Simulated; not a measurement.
## Ca2NbAlSO5 (double perovskite-derived) (I4mm): a band-gap study from PBE to G0W0 at the band limit

Wanted: the gap of Ca2NbAlSO5 (double perovskite-derived) (I4mm) by functionals, hybrids and G0W0, carried to the basis limit, with what remains uncertain.

Method: density functionals, hybrids, G0W0, plane waves, PAW.

This is a report of a sequence of runs, with most program output left out.

## Step 1: Set-up

It takes space group I4mm (No. 107, tetragonal). Conventional cell: a = 5.687 Å, b = 5.687 Å, c = 8.043 Å, α = 90.00°, β = 90.00°, γ = 90.00°. Ca has 10 O at 2.85 Å and 2 S at 2.85 Å nearest. Nearest to Al lie 5 O at 1.79 Å and 1 S at 1.79 Å. Nearest to Nb lie 5 O at 2.24 Å and 1 S at 2.24 Å. Nearest to O lie 1 Al at 1.79 Å and 1 Nb at 2.24 Å and 4 Ca at 2.85 Å. O has 1 Al at 1.79 Å and 1 Nb at 2.24 Å and 4 Ca at 2.85 Å nearest. Nearest to S lie 1 Al at 1.79 Å and 1 Nb at 2.24 Å and 4 Ca at 2.85 Å. It derives from Ca2NbAlO6. Farther neighbours and most contacts between anions are not listed.

The start is a generated structure, not a measured one.

## Step 2: Relaxing the structure

Gaps follow bond lengths, so the structure is brought to rest first.

This step: DFT, PBE, plane waves, PAW; PAW set soft_1.

Input file input.yaml:

```yaml
crystal:
  lattice:
    - [-2.8435798367, 2.8435798367, 4.0214291708]
    - [2.8435798367, -2.8435798367, 4.0214291708]
    - [2.8435798367, 2.8435798367, -4.0214291708]
  atoms:
    - { symbol: Ca, position: [0.75, 0.25, 0.5] }
    - { symbol: Ca, position: [0.25, 0.75, 0.5] }
    - { symbol: Al, position: [0.0, 0.0, 0.0] }
    - { symbol: Nb, position: [0.5, 0.5, 0.0] }
    - { symbol: O, position: [0.7779383806, 0.7779383806, 0.5558767612] }
    - { symbol: O, position: [0.7779383806, 0.2220616194, 0.0] }
    - { symbol: O, position: [0.2220616194, 0.7779383806, 0.0] }
    - { symbol: O, position: [0.2220616194, 0.2220616194, 0.4441232388] }
    - { symbol: O, position: [0.2220616194, 0.2220616194, 0.0] }
    - { symbol: S, position: [0.7779383806, 0.7779383806, 0.0] }
kpoints:
  mp_grid: { grid: [6, 6, 6] }
hamiltonian:
  xc: pbe
  pseudopotentials: { kind: paw, paw: { folder: soft_1 } }
scf:
  occupations: { method: fermi_dirac, width: 0.02 }
relax:
  f_tol: 0.01
  max_steps: 100
  cell: {}
```

Started as:

```
$ dft run input.yaml --threads 2 --pin off --max-ram 92160MiB --backend cuda --events-out ev --progress --plain --runs-dir out --devices 1 --max-vram 13GiB
```

It took 55 s on 1 × NVIDIA H100 80GB HBM3 (shared by 6 runs) with 2 threads of AMD EPYC 7R13 (Zen 3), shared host; peak memory 1 GiB; 63 s of CPU time.

Relaxation path (22 of 27):

| step | energy less that of the first step (eV) | largest force component (eV/Å) | pressure (GPa) | volume (Å³) |
| --- | --- | --- | --- | --- |
| 1 | 0.0000 | 14.5429 | 7.01 | 130.07 |
| 2 | -5.2189 | 2.2927 | 15.94 | 118.81 |
| 3 | -6.2236 | 0.9885 | 5.25 | 125.80 |
| 5 | -6.9161 | 0.8836 | 0.55 | 132.53 |
| 6 | -6.9544 | 0.9325 | -0.05 | 132.65 |
| 7 | -7.0056 | 0.7250 | -0.03 | 132.99 |
| 8 | -7.0765 | 0.6886 | 0.11 | 133.75 |
| 10 | -7.3419 | 0.7058 | -1.81 | 141.29 |
| 11 | -7.3701 | 0.4064 | -0.46 | 139.64 |
| 12 | -7.3792 | 0.1195 | -0.15 | 139.83 |
| 13 | -7.3798 | 0.0302 | 0.07 | 139.64 |
| 15 | -7.3798 | 0.0023 | 0.00 | 139.67 |
| 16* | -7.7252 | 0.0843 | 2.54 | 139.67 |
| 17 | -7.8137 | 0.1604 | 1.24 | 142.25 |
| 18 | -7.8956 | 0.1772 | 0.67 | 144.98 |
| 20 | -7.9159 | 0.0555 | 0.02 | 146.96 |
| 21 | -7.9162 | 0.0153 | 0.08 | 146.89 |
| 22 | -7.9161 | 0.0115 | -0.02 | 146.96 |
| 23 | -7.9161 | 0.0099 | 0.00 | 146.97 |
| 25 | -7.9461 | 0.0118 | 0.04 | 147.49 |
| 26 | -7.9460 | 0.0012 | 0.00 | 147.59 |
| 27* | -7.9470 | 0.0011 | 0.00 | 147.59 |

Relaxation steps marked * repeat the geometry before them on a plane-wave basis chosen anew for their cell, so energy and pressure can jump there. Other such steps can lie between the rows shown. Relaxation step 14 was tried and not accepted.

The run keeps the 8 symmetry operations that it works with, so distortions that break them were not tested.

| cell as run | before | after | change |
| --- | --- | --- | --- |
| a (Å) | 5.687 | 6.505 | +14.4 % |
| b (Å) | 5.687 | 6.505 | +14.4 % |
| c (Å) | 5.687 | 6.505 | +14.4 % |
| α (°) | 120.00 | 132.33 | +10.3 % |
| β (°) | 120.00 | 132.33 | +10.3 % |
| γ (°) | 90.00 | 69.71 | -22.5 % |
| volume (Å³/atom) | 13.01 | 14.76 | +13.5 % |

The atoms that moved most (Å, as changes of fractional coordinates times the final cell):

| atom | dx | dy | dz | length |
| --- | --- | --- | --- | --- |
| O9 | 0.000 | 0.000 | 0.875 | 0.875 |
| Ca2 | 0.000 | 0.000 | -0.874 | 0.874 |
| Ca1 | 0.000 | 0.000 | -0.874 | 0.874 |
| O5 | -0.120 | -0.120 | 0.338 | 0.378 |
| O6 | 0.120 | -0.120 | 0.338 | 0.378 |
| O7 | -0.120 | 0.120 | 0.338 | 0.378 |
| O8 | 0.120 | 0.120 | 0.338 | 0.378 |
| Nb4 | 0.000 | 0.000 | -0.273 | 0.273 |

The relaxed structure:

```cif
data_structure
_symmetry_space_group_name_H-M 'P 1'
_symmetry_Int_Tables_number 1
_cell_length_a 6.5054
_cell_length_b 6.5054
_cell_length_c 6.5054
_cell_angle_alpha 132.327
_cell_angle_beta 132.327
_cell_angle_gamma 69.714
_cell_volume 147.59
loop_
_atom_site_label
_atom_site_type_symbol
_atom_site_fract_x
_atom_site_fract_y
_atom_site_fract_z
_atom_site_occupancy
Ca1 Ca 0.66816 0.16816 0.50000 1
Ca2 Ca 0.16816 0.66816 0.50000 1
Al3 Al 0.98423 0.98423 0.00000 1
Nb4 Nb 0.47439 0.47439 0.00000 1
O5 O 0.78672 0.78672 0.51019 1
O6 O 0.78672 0.27653 0.00000 1
O7 O 0.27653 0.78672 0.00000 1
O8 O 0.27653 0.27653 0.48981 1
O9 O 0.30398 0.30398 0.00000 1
S10 S 0.77456 0.77456 0.00000 1
```

## Step 3: PBE bands

The cheap functional maps the bands first; the places of the edges decide which points the dearer methods must see.

Input file input.yaml:

```yaml
crystal:
  lattice:
    - [-2.6290325999, 2.6290325999, 5.3382030911]
    - [2.6290325999, -2.6290325999, 5.3382030911]
    - [2.6290325999, 2.6290325999, -5.3382030911]
  atoms:
    - { symbol: Ca, position: [0.6681630074, 0.1681630074, 0.5] }
    - { symbol: Ca, position: [0.1681630074, 0.6681630074, 0.5] }
    - { symbol: Al, position: [-0.0157712757, -0.0157712757, 0.0] }
    - { symbol: Nb, position: [0.4743904074, 0.4743904074, 0.0] }
    - { symbol: O, position: [0.7867233256, 0.7867233256, 0.5101929856] }
    - { symbol: O, position: [0.7867233256, 0.27653034, 0.0] }
    - { symbol: O, position: [0.27653034, 0.7867233256, 0.0] }
    - { symbol: O, position: [0.27653034, 0.27653034, 0.4898070144] }
    - { symbol: O, position: [0.3039849497, 0.3039849497, 0.0] }
    - { symbol: S, position: [0.7745625727, 0.7745625727, 0.0] }
kpoints:
  mp_grid: { grid: [6, 6, 6] }
  band_path:
    path:
      - [[0.0, 0.0, 0.0], [0.0, 0.0, 0.5], [0.25, 0.25, 0.25], [0.0, 0.5, 0.0], [0.0, 0.0, 0.0], [0.5, 0.5, -0.5], [0.375, 0.625, -0.375]]
      - [[-0.375, 0.375, 0.375], [0.0, 0.0, 0.0]]
      - [[0.0, 0.0, 0.5], [-0.25, 0.25, 0.5]]
      - [[0.5, 0.5, -0.25], [0.5, 0.5, -0.5]]
    npoints: 10
hamiltonian:
  xc: pbe
  pseudopotentials: { kind: paw, paw: { folder: soft_1 } }
scf:
  occupations: { method: fermi_dirac, width: 0.02 }
  n_extra_bands: 7
output:
  eigenvalues: true
  forces: true
  stress: true
  write_density: true
  write_potential: true
  elf: true
  volumetric_format: npy
```

The job ended after 12 s (1 × NVIDIA H100 80GB HBM3 (shared by 6 runs) with 2 threads; peak memory 1 GiB).

Numbers from this step:

| Quantity | Value |
| --- | --- |
| pressure | -8.82e-4 GPa |
| filled bands | 36 |
| gap | 2.914 eV |
| valence top at | k = (0.050, 0.050, -0.050) |
| conduction bottom at | Γ |
| least direct gap | 2.914 eV |

The gap is direct, at Γ.

Electronic bands along the path, in eV, zero at the top of the highest nominally filled band:

| point | band 33 | band 34 | band 35 | band 36 | band 37 | band 38 | band 39 | band 40 |
| --- | --- | --- | --- | --- | --- | --- | --- | --- |
| Γ | -0.54 | -0.42 | -0.42 | 0.00 | 2.91 | 4.15 | 4.15 | 4.17 |
| halfway | -0.78 | -0.74 | -0.68 | -0.33 | 3.38 | 4.03 | 4.13 | 4.97 |
| X | -1.78 | -0.83 | -0.73 | -0.32 | 3.72 | 4.04 | 4.25 | 4.67 |
| halfway | -1.80 | -0.84 | -0.69 | -0.40 | 3.72 | 4.07 | 4.22 | 4.71 |
| P | -1.90 | -0.84 | -0.56 | -0.56 | 3.72 | 4.14 | 4.14 | 4.77 |
| halfway | -1.27 | -1.01 | -0.58 | -0.47 | 3.57 | 3.91 | 4.25 | 4.94 |
| N | -0.80 | -0.76 | -0.46 | -0.40 | 3.37 | 3.73 | 4.35 | 4.86 |
| halfway | -0.89 | -0.53 | -0.47 | -0.23 | 3.16 | 3.89 | 4.27 | 4.56 |
| Γ | -0.54 | -0.42 | -0.42 | 0.00 | 2.91 | 4.15 | 4.15 | 4.17 |
| halfway | -0.99 | -0.49 | -0.49 | 0.00 | 2.97 | 4.02 | 4.16 | 4.16 |
| M | -1.08 | -0.52 | -0.52 | 0.00 | 3.03 | 3.87 | 4.18 | 4.18 |
| halfway | -1.03 | -0.62 | -0.51 | -0.09 | 3.09 | 3.98 | 4.12 | 4.20 |
| S | -0.94 | -0.74 | -0.52 | -0.27 | 3.22 | 3.98 | 4.24 | 4.25 |
| jump to S0 | -0.94 | -0.74 | -0.52 | -0.27 | 3.22 | 3.98 | 4.24 | 4.25 |
| halfway | -0.85 | -0.70 | -0.64 | -0.34 | 3.30 | 3.77 | 4.35 | 4.97 |
| Γ | -0.54 | -0.42 | -0.42 | 0.00 | 2.91 | 4.15 | 4.15 | 4.17 |
| jump to X | -1.78 | -0.83 | -0.73 | -0.32 | 3.72 | 4.04 | 4.25 | 4.67 |
| halfway | -1.45 | -0.95 | -0.73 | -0.39 | 3.63 | 3.94 | 4.25 | 4.74 |
| R | -1.17 | -0.78 | -0.63 | -0.53 | 3.41 | 3.93 | 4.23 | 4.48 |
| jump to G | -1.17 | -0.78 | -0.63 | -0.53 | 3.41 | 3.93 | 4.23 | 4.48 |
| halfway | -1.07 | -0.61 | -0.59 | -0.18 | 3.15 | 4.07 | 4.08 | 4.20 |
| M | -1.08 | -0.52 | -0.52 | 0.00 | 3.03 | 3.87 | 4.18 | 4.18 |

Electrostatic potential energy in the ab plane of the cell as run, not the conventional one, at fractional z = 0.000, with atoms of Al and Nb and O and S within 0.2 Å of it. With pseudopotentials it is smooth inside the atoms' cores, unlike the true potential.

Ten even steps from '0' (-46 eV) to '9' (12 eV), each cell a mean:
```
977899999999998779
767778999998656877
778533799998322587
889621389998333268
999842389998523259
999986688999853369
999998655789988889
999997410268999999
999997300027999999
999998400005899999
999965520015888999
999831354346633799
999941158778621389
999974369999842379
999999899999986578
789999999999999877
678999999999998767
967999999999998779
```
Columns run along a (6.5 Å; values clipped at the 3rd and 97th percentile), rows up along b (6.5 Å). Atoms in or near the plane, at fractional coordinates: Al at (0.98, 0.98), Nb at (0.47, 0.47), O at (0.79, 0.28), O at (0.28, 0.79), O at (0.30, 0.30), S at (0.77, 0.77).

Valence density in the ab plane of the cell as run, not the conventional one, at fractional z = 0.000, with atoms of Al and Nb and O and S within 0.2 Å of it. It is the smooth field of the valence electrons, not physical close to the nuclei.

Ten even steps from '_' (0.0 e/Å³) to '@' (7.6 e/Å³), each cell a mean:
```
____________________________________
______......______________....______
______::++++..__________........____
______::##@@==__________..____....__
______..==##==..________....__....__
__________::::____________......____
____________......__________________
____________..--==--________________
____________::++****--______________
____________..++****==..____________
________::::..::++++--..__..________
______..==%%++....::....::====..____
________==@@%%::________::##@@++..__
________..====::__________==##++..__
____________..____________..::::..__
____________________________________
____________________________________
____________________________________
```
Columns run along a (6.5 Å), rows up along b (6.5 Å). Atoms in or near the plane, at fractional coordinates: Al at (0.98, 0.98), Nb at (0.47, 0.47), O at (0.79, 0.28), O at (0.28, 0.79), O at (0.30, 0.30), S at (0.77, 0.77).

## Step 4: PBE+SOC

The many-body steps leave out spin-orbit coupling, so its effect is taken from a two-component run, with twice the bands.

This step: DFT, PBE with spin-orbit coupling, plane waves, PAW; PAW set soft_1.

input.yaml, as its differences from that of step 3:

```diff
@@ -20,13 +20,21 @@
     path:
-      - [[0.0, 0.0, 0.0], [0.0, 0.0, 0.5], [0.25, 0.25, 0.25], [0.0, 0.5, 0.0], [0.0, 0.0, 0.0], [0.5, 0.5, -0.5], [0.375, 0.625, -0.375]]
-      - [[-0.375, 0.375, 0.375], [0.0, 0.0, 0.0]]
-      - [[0.0, 0.0, 0.5], [-0.25, 0.25, 0.5]]
-      - [[0.5, 0.5, -0.25], [0.5, 0.5, -0.5]]
-    npoints: 10
+      - [0.0, 0.0, 0.0]
+      - [0.0, 0.0, 0.5]
+      - [0.25, 0.25, 0.25]
+      - [0.0, 0.5, 0.0]
+      - [0.5, 0.5, -0.5]
+      - [0.375, 0.625, -0.375]
+      - [-0.375, 0.375, 0.375]
+      - [-0.25, 0.25, 0.5]
+      - [0.05, 0.05, -0.05]
+    npoints: 1
 hamiltonian:
   xc: pbe
-  pseudopotentials: { kind: paw, paw: { folder: soft_1 } }
+  pseudopotentials: { kind: paw_fr, paw: { folder: soft_1 } }
 scf:
-  occupations: { method: fermi_dirac, width: 0.02 }
-  n_extra_bands: 7
+  occupations: { method: fixed }
+  n_extra_bands: 14
+magnetization:
+  noncollinear: true
+  spin_orbit: true
 output:
@@ -35,5 +43 @@
   stress: true
-  write_density: true
-  write_potential: true
-  elf: true
-  volumetric_format: npy
```

Wall time 9.2 s (1 × NVIDIA H100 80GB HBM3 (shared by 6 runs) with 2 threads); peak memory 1.1 GiB; 13 s of CPU time.

Numbers from this step:

```
pressure             : -0.006669 GPa
gap                  : 2.914 eV
valence top at       : k = (0.050, 0.050, -0.050)
conduction bottom at : Γ
least direct gap     : 2.914 eV
```

The gap is that of PBE.

## Step 5: HSE06

HSE06 mixes in a quarter of exact exchange at short range. Exchange couples all pairs of k points, which makes a full band path dear, so levels are read on the mesh and at chosen points.

This step: DFT, HSE06, plane waves, PAW; PAW set soft_1.

input.yaml, as its differences from that of step 4:

```diff
@@ -17,3 +17,3 @@
 kpoints:
-  mp_grid: { grid: [6, 6, 6] }
+  mp_grid: { grid: [4, 4, 4] }
   band_path:
@@ -31,13 +31,12 @@
 hamiltonian:
-  xc: pbe
-  pseudopotentials: { kind: paw_fr, paw: { folder: soft_1 } }
+  xc: hse06
+  pseudopotentials: { kind: paw, paw: { folder: soft_1 } }
 scf:
   occupations: { method: fixed }
-  n_extra_bands: 14
-magnetization:
-  noncollinear: true
-  spin_orbit: true
+  n_extra_bands: 7
 output:
   eigenvalues: true
-  forces: true
-  stress: true
+  write_density: true
+  write_potential: true
+  elf: true
+  volumetric_format: npy
```

The job ended after 47 s (1 × NVIDIA H100 80GB HBM3 (shared by 6 runs) with 2 threads; peak memory 1.5 GiB).

This step gave:

```yaml
gap: 4.430 eV
valence_top_at: Γ
conduction_bottom_at: Γ
least_direct_gap: 4.430 eV
```

The gap stands +1.52 eV against PBE.

## Step 6: G0W0, 4×4×4 mesh, 187 empty bands, screening to 68 eV, PAW set soft_1 files

Now the one-shot GW correction: screening in the RPA, then the self-energy of the levels asked for. This step takes PAW set soft_1 files.

This step: G0W0 on PBE, plane waves, PAW; PAW set soft_1.

input.yaml, as its differences from that of step 5:

```diff
@@ -18,16 +18,4 @@
   mp_grid: { grid: [4, 4, 4] }
-  band_path:
-    path:
-      - [0.0, 0.0, 0.0]
-      - [0.0, 0.0, 0.5]
-      - [0.25, 0.25, 0.25]
-      - [0.0, 0.5, 0.0]
-      - [0.5, 0.5, -0.5]
-      - [0.375, 0.625, -0.375]
-      - [-0.375, 0.375, 0.375]
-      - [-0.25, 0.25, 0.5]
-      - [0.05, 0.05, -0.05]
-    npoints: 1
 hamiltonian:
-  xc: hse06
+  xc: pbe
   pseudopotentials: { kind: paw, paw: { folder: soft_1 } }
@@ -35,8 +23,7 @@
   occupations: { method: fixed }
-  n_extra_bands: 7
-output:
-  eigenvalues: true
-  write_density: true
-  write_potential: true
-  elf: true
-  volumetric_format: npy
+gw:
+  n_empty_bands: 187
+  ecut_chi: 68
+  qp_bands: [v3, c3]
+  qp_kpoints: band_edges
+  screening: { model: contour_deformation }
```

Elapsed: 18 s, on 1 × NVIDIA H100 80GB HBM3 (shared by 6 runs) with 2 threads; peak memory 1.3 GiB.

Numbers from this step:

```yaml
bands_summed: 223
rpa_eps_infinity_on_this_mesh_eigenvalues: 3.916, 3.934, 3.934
plane_waves_in_the_screening_matrix: 187
g0w0_gap_on_the_mesh: 4.697 eV
k_of_the_valence_top: 0, 0, 0
k_of_the_conduction_bottom: 0, 0, 0
starting_gap_on_the_mesh: 2.913 eV
least_direct_g0w0_gap_on_the_computed_points: 4.697 eV
```

The gap on the mesh goes from 2.91 eV to 4.70 eV, a correction of +1.78 eV. Between the two edge states, bare exchange in place of the xc potential would open the gap by 11.30 eV, and correlation takes back 9.52 eV.

## Step 7: G0W0, 4×4×4 mesh, 742 empty bands, screening to 170 eV, PAW set soft_1 files

Another rung: the empty bands reach about as high as the screening cutoff, so the two stay in balance.

input.yaml, as its differences from that of step 6:

```diff
@@ -24,4 +24,4 @@
 gw:
-  n_empty_bands: 187
-  ecut_chi: 68
+  n_empty_bands: 742
+  ecut_chi: 170.0
   qp_bands: [v3, c3]
```

It took 62 s on 1 × NVIDIA H100 80GB HBM3 (shared by 6 runs) with 2 threads; peak memory 2.9 GiB; 93 s of CPU time.

This step gave:

```yaml
bands_summed: 778
rpa_eps_infinity_on_this_mesh_eigenvalues: 3.878, 3.902, 3.902
plane_waves_in_the_screening_matrix: 759
q_points_in_the_mesh: 64
g0w0_gap_on_the_mesh: 4.725 eV
k_of_the_valence_top: 0, 0, 0
k_of_the_conduction_bottom: 0, 0, 0
starting_gap_on_the_mesh: 2.913 eV
z_at_the_valence_top: 0.7417
z_at_the_conduction_bottom: 0.7767
least_direct_g0w0_gap_on_the_computed_points: 4.725 eV
```

Against the run with 4×4×4 mesh, 187 empty bands, screening to 68 eV, PAW set soft_1 files, the gap moves by +0.03 eV.

Limits: finite bands, cutoff and mesh; no spin-orbit coupling. v1 is the top filled band, c1 the lowest empty one. The levels before and after the correction (eV, zero at the valence-band top of each column):

|  | conduction bottom | valence top |
| --- | --- | --- |
| Kohn-Sham | 2.91 | 0.00 |
| G0W0 | 4.72 | 0.00 |

|  | level | occupation | energy (eV) |
| --- | --- | --- | --- |
| Kohn-Sham | Γ v3-v2 | 2 | -0.417 |
| Kohn-Sham | Γ v1 | 2 | 0.000 |
| Kohn-Sham | Γ c1 | 0 | 2.913 |
| Kohn-Sham | Γ c2-c3 | 0 | 4.145 |
| G0W0 | Γ v3-v2 | 2 | -0.889 |
| G0W0 | Γ v1 | 2 | 0.000 |
| G0W0 | Γ c1 | 0 | 4.725 |
| G0W0 | Γ c2-c3 | 0 | 6.104 |

How the two edges are built up, in eV (the quasiparticle level is the starting level plus Σx plus Σc less Vxc):

| run | edge | start | Σx | Σc | Vxc | Z | QP |
| --- | --- | --- | --- | --- | --- | --- | --- |
| 223 bands | valence top | 6.80 | -26.51 | 4.93 | -21.25 | 0.75 | 6.48 |
| 223 bands | conduction bottom | 9.72 | -12.87 | -4.59 | -18.91 | 0.78 | 11.17 |
| 778 bands | valence top | 6.80 | -26.51 | 4.50 | -21.25 | 0.74 | 6.05 |
| 778 bands | conduction bottom | 9.72 | -12.87 | -4.99 | -18.91 | 0.78 | 10.77 |

## Step 8: The ladder

Times are wall times on 1 × NVIDIA H100 80GB HBM3 (shared by 6 runs) with 2 threads of AMD EPYC 7R13 (Zen 3), shared host, good to a factor of about two. G0W0 rows are gaps on the mesh, lowered by the amount that the mesh misses the start's edges, a rough step that assumes the same correction there.

| level | gap (eV) | least direct gap (eV) | time |
| --- | --- | --- | --- |
| PBE | 2.91 | 2.91 | 12 s |
| PBE+SOC | 2.91 | 2.91 | 9.2 s |
| HSE06 | 4.43 | 4.43 | 47 s |
| G0W0@PBE (187 empty bands) | 4.70 | - | 18 s |
| G0W0@PBE (742 empty bands) | 4.72 | - | 62 s |

## Step 9: Adding up the best estimate

| term | eV | running total (eV) |
| --- | --- | --- |
| G0W0 on the mesh, top rung | 4.725 | 4.725 |
| to the limit, by a line in one over the bands through the two top rungs | +0.011 | 4.736 |
| spin-orbit change, from PBE | +0.000 | 4.736 |

## Step 10: What came out

```json
{
 "PBE gap": "2.91 eV, direct",
 "HSE06": "4.43 eV",
 "G0W0, top rung on the mesh": "4.72 eV",
 "best estimate, G0W0@PBE with spin-orbit change": "4.74 eV",
 "GW settings of the top rung": "4×4×4 mesh, 742 empty bands, screening to 170 eV, PAW set soft_1 files",
 "known limits": "one-shot GW, static lattice; one k mesh, untested"
}
```

**Reading.** The best estimate for G0W0@PBE is 4.74 eV, direct on the mesh, against 2.91 eV at the start (both with spin-orbit coupling). The limit rests on the two highest rungs, unchecked by another pair. Among the functionals HSE06 comes nearest: −0.31 eV from the estimate. All runs took 3.4 min, 40 % of it in G0W0.

[Paths, hosts, dates, memory and timing lines, banners, echoed tables and standing remarks are left out of the program output.]

[Logs are printed without paths, hosts, clocks, repeated set-up lines and the standing remarks that a program may print on its own settings, such as how far it seeks lower states.]

[Runs of the session that timed out or met a known fault of the program may be left out.]

[Cells called generated may have been cut or substituted from an entry of the Crystallography Open Database or the Materials Project.]

[Hosts, paths, dates, database ids (printed as entryN), source tags and the programs' standing remarks are cut or masked in the printed files.]
